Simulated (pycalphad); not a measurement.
Source of the numbers: pycalphad with the COST 507 light-alloy database (1999); pressure 1 atm. The data set is of 1999 and partly superseded. Amounts are mole fractions of atoms.

### Question
Give the equilibrium state of Al-50W (wt.%) at 502 °C.

### Answer
```
T = 775.00 K, P = 101325 Pa, N = 1 mol of atoms
G = -35953 J/mol, H = 5329 J/mol, S = 53.27 J/(mol K)  (SER reference)
chemical potentials (J/mol): Al -29255, W -81589
phase             fraction      x(Al)       x(W)
AL5W                0.5691     0.8333     0.1667
AL12W               0.4309     0.9231     0.0769
```

### Question
Give the equilibrium state of Al-50W (wt.%) at 902 °C.

### Answer
```
T = 1175.00 K, P = 101325 Pa, N = 1 mol of atoms
G = -60651 J/mol, H = 22154 J/mol, S = 70.47 J/(mol K)  (SER reference)
chemical potentials (J/mol): Al -56049, W -91999
phase             fraction      x(Al)       x(W)
AL4W                0.6343     0.8000     0.2000
LIQUID              0.3657     0.9969     0.0031
```

Database names, with the compositions (at.%) that they take in these runs: AL4W: Al 80 W 20; AL5W: Al 83 W 17; AL12W: Al 92 W 8.
